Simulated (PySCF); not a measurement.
Input file for PySCF: R-BP86/6-31G* on CH4BBrO (SMILES COBBr), a point of a torsion scan.

```python
from pyscf import gto, scf, dft, mp
from pyscf.data.elements import chemcore

mol = gto.M(
    atom='''
    C    -1.14304884    0.01253438    0.09758433
    O     0.05536106   -0.30800556   -0.57122169
    B     1.29114773   -0.18097527   -0.15494873
    Br    1.81540593    1.16001452    1.08523464
    H    -0.98032821    0.74133262    0.89790262
    H    -1.55689689   -0.90666088    0.51655448
    H    -1.84239743    0.42239923   -0.63255964
    H     2.12721700   -0.77362039   -0.72238667
    ''',
    basis='6-31g*',
    cart=True,
    charge=0, spin=0, verbose=3, max_memory=1800)
mf = dft.RKS(mol, xc='b88,p86')
mf.conv_tol = 1e-8
mf.max_cycle = 100
mf.kernel()
if not mf.converged:
    mf = mf.newton().run(mf.mo_coeff, mf.mo_occ)
```

It printed:

```
converged SCF energy = -2714.77523945978
```

Self-consistency was reached.

Cost: very roughly 30 core-seconds.
